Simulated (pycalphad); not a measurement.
Source of the numbers: pycalphad with the COST 507 light-alloy database (1999); pressure 1 atm. The database dates from 1999; later assessments differ in places, in temperatures and in the compounds included. Amounts are mole fractions of atoms. Diffusion is slow at the low end, where real alloys seldom reach equilibrium.

Q: Give the equilibrium state of Al-23.4Zn (at.%) at 800 K.

A: FCC_A1, fraction 0.775, with 17.1 Zn at.%; LIQUID, fraction 0.225, with 45.0 Zn at.%.

Q: Give the equilibrium state of Al-23.4Zn (at.%) at 350 K.

A: FCC_A1, fraction 0.776, with 1.3 Zn at.%; HCP_ZN, fraction 0.224, with 99.93 Zn at.%.

FCC_A1 is fcc; HCP_ZN is hcp (Zn).
